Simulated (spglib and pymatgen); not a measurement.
Ho(SiIr)2: tetragonal, a = 4.0597 Å, b = 4.0597 Å, c = 9.8837 Å, α = 90.00°, β = 90.00°, γ = 90.00°.

Give the spacings of the planes (203) and (010) and the angle between them.

d(203) = 1.728 Å, d(010) = 4.060 Å, angle between normals 90.0°; both lie in the zone [-3 0 2].

Compute d for (-1 3 1) and (231) and their interplanar angle.

d(-1 3 1) = 1.273 Å, d(231) = 1.119 Å, angle between normals 51.7°; both lie in the zone [0 1 -3].

Compute d for (-2 2 1) and (2 1 -2) and their interplanar angle.

d(-2 2 1) = 1.420 Å, d(2 1 -2) = 1.704 Å, angle between normals 110.1°; both lie in the zone [-5 -2 -6].

The structure is the DFT-relaxed one (GGA, GGA+U or r2SCAN) of Materials Project entry mp-567513. (spglib and pymatgen; tolerance 0.01 Å.)
